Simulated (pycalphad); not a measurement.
CALPHAD calculation (pycalphad, COST 507 light-alloy database (1999)), 1 atm. The database dates from 1999; later assessments differ in places, in temperatures and in the compounds included. The system is extrapolated from its subsystems; higher-order compounds may be missing. Amounts are mole fractions of atoms.

Task: Give the equilibrium state of Al-6.32Cu-17.85Zn (at.%) at 780 K.

Result: FCC_A1, fraction 0.688, with 0.63 Cu, 8.7 Zn at.%; BCC_A2, fraction 0.312, with 18.9 Cu, 38.0 Zn at.%.

Task: Give the equilibrium state of Al-6.32Cu-17.85Zn (at.%) at 820 K.

Result: LIQUID, fraction 0.747, with 8.2 Cu, 20.8 Zn at.%; FCC_A1, fraction 0.253, with 0.71 Cu, 9.0 Zn at.%.

FCC_A1 is fcc; BCC_A2 is bcc.
